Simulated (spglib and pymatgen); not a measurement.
# TaReSi: one structure

Data:

```cif
data_Re3Si3Ta3
_chemical_formula_sum 'Ta3 Si3 Re3'
_space_group_name_H-M_alt 'P 1'
_space_group_IT_number 1
_cell_length_a 6.81156
_cell_length_b 6.81156
_cell_length_c 3.25537
_cell_angle_alpha 90.000
_cell_angle_beta 90.000
_cell_angle_gamma 120.000
loop_
_space_group_symop_operation_xyz
  'x, y, z'
loop_
_atom_site_label
_atom_site_type_symbol
_atom_site_fract_x
_atom_site_fract_y
_atom_site_fract_z
_atom_site_occupancy
Ta1 Ta 0.40037 0.00000 0.50000 1
Ta2 Ta 0.59963 0.59963 0.50000 1
Ta3 Ta 0.00000 0.40037 0.50000 1
Si1 Si 0.33333 0.66667 0.00000 1
Si2 Si 0.66667 0.33333 0.00000 1
Si3 Si 0.00000 0.00000 0.50000 1
Re1 Re 0.73880 0.00000 0.00000 1
Re2 Re 0.26120 0.26120 0.00000 1
Re3 Re 0.00000 0.73880 0.00000 1
```

Q: Find the space group, the conventional cell and the occupied Wyckoff positions.

A: Hexagonal, point group -6m2, Pearson symbol hP9; the primitive cell holds 9 atoms. Sites, in one of the equivalent choices of origin:

Space group P-62m (No. 189); a = b = 6.812 Å, c = 3.255 Å, α = β = 90.00°, γ = 120.00°

| atom | site | symmetry | x | y | z |
|---|---|---|---|---|---|
| Ta | 3g | m2m | 0.5996 | 0.5996 | 0.5000 |
| Si | 2c | -6.. | 0.3333 | 0.6667 | 0.0000 |
| Si | 1b | -62m | 0.0000 | 0.0000 | 0.5000 |
| Re | 3f | m2m | 0.2612 | 0.2612 | 0.0000 |

The structure is the DFT-relaxed one (GGA, GGA+U or r2SCAN) of Materials Project entry mp-1079158. (spglib and pymatgen; tolerance 0.01 Å.)
